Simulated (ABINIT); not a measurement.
## Several settings converged on Ge (R-3m, 2 atoms in the cell)

```yaml
crystal:
  lattice:
    - [0.00000, 2.84314, 2.84314]
    - [2.84314, 0.00000, 2.84314]
    - [2.84314, 2.84314, 0.00000]
  atoms:
    - { symbol: Ge, position: [0.00508, 0.00508, 0.00508] }
    - { symbol: Ge, position: [0.25000, 0.25000, 0.25000] }
```

Base method: PBE, norm-conserving pseudopotentials (PseudoDojo nc-sr-05 PBE standard) (plane waves; ABINIT 10.0.3).

Base settings: pseudos = [Ge.upf]; ecut = 39 Ha; occopt = 3; tsmear = 0.00036749 Ha; ngkpt = 3 3 3; nshiftk = 1; shiftk = 0 0 0; potentials = PseudoDojo nc-sr-05 PBE standard; nband = 19; kptopt = 2.

The count of work is k-points × plane waves × bands × iterations; it is no time. Core times come from one kind of shared machine, to one figure; runs under 30 s give none.

**The cutoff for other potential files**

Level: DFT, PBE, plane waves, norm-conserving pseudopotentials (PseudoDojo nc-fr-04 PBE standard).

In this ladder: potentials = PseudoDojo nc-fr-04 PBE standard.

The second cell is the first with its lattice scaled by 0.98.

The mesh stays at the base's, so the ladder's end is converged at best in this setting alone.

Only quantities that move along the ladder and can be compared are tabulated.

| ecut | free energy less the last step's (meV/atom) | energy of the compressed cell less the first (meV/atom) | pressure (GPa) | largest difference of a force vector from the last step's (eV/Å) | count of work / last | core time / last (rough) |
|---|---|---|---|---|---|---|
| 18 Ha | 60075.12 | 291.03 | -1385.97 | 0.060 | 0.11 | – |
| 21 Ha | 24312.53 | 544.93 | -783.20 | 0.259 | 0.14 | – |
| 27 Ha | 2162.00 | 85.68 | -124.52 | 0.012 | 0.19 | – |
| 33 Ha | 67.20 | 57.00 | -1.57 | 0.001 | 0.28 | – |
| 39 Ha | 0.51 | 59.55 | 5.80 | 0.000 | 0.36 | 0.4 |
| 47 Ha | 0.29 | 59.52 | 5.82 | 0.000 | 0.44 | 0.4 |
| 58 Ha | 0.22 | 59.52 | 5.82 | 0.000 | 0.64 | 0.8 |
| 78 Ha | 0.00 | 59.51 | 5.82 | 0.000 | 1.0 | 1 |

Coarsest ecut that holds the free energy within 2 meV/atom of the last step, with all finer ones: 39 Ha, at 0.36 of the last step's count of work and about 0.4 of the last step's time; the step before is off by 67 meV/atom.

Coarsest ecut that holds the energy of the compressed cell less the first within 1 meV/atom of the last step, with all finer ones: 39 Ha, at 0.36 of the last step's count of work and about 0.4 of the last step's time; the step before is off by 2.5 meV/atom.

Coarsest ecut that holds the forces within 0.01 eV/Å of the last step, with all finer ones: 33 Ha, at 0.28 of the last step's count of work; the step before is off by 0.012 eV/Å.

At the lowest cutoff the pressure lies 1390 GPa under the last step's, the usual sign of Pulay stress in an incomplete plane-wave basis.

**The relaxed cell against the cutoff**

On Ge (Fd-3m, 2 atoms in the cell): atoms on their sites.

In this ladder: kptopt = 1; ionmov = 2; ntime = 40; tolmxf = 0.0001 Ha/bohr; optcell = 2; dilatmx = 1.08; ecutsm = 0.5 Ha.

The mesh stays at the base's, so the ladder's end is converged at best in this setting alone.

Only quantities that move along the ladder and can be compared are tabulated.

```csv
ecut,relaxed volume (Å³/atom),relaxation steps,core time / last (rough)
20 Ha,22.287,10,–
23 Ha,21.907,9,–
27 Ha,23.101,12,0.4
39 Ha,25.020,5,0.3
47 Ha,25.022,5,0.5
58 Ha,25.022,5,0.5
78 Ha,25.022,5,1
```

Coarsest ecut that holds the relaxed volume within 0.05 Å³/atom of the last step, with all finer ones: 39 Ha, at about 0.3 of the last step's time; the step before is off by 1.9 Å³/atom.

At the lowest cutoff the cell relaxes to a volume 11 % smaller than at the highest.

On the base run: the starting cell has typed, rounded lattice constants, without a prior relaxation at this level. Its lattice was rescaled by up to half a per cent. One atom was moved a little off its site on purpose. Without a gap this mesh is coarse (it stands for a supercell whose shortest vector is 12 Å).

Left out of this page: 1 run of the series failed or unconverged.
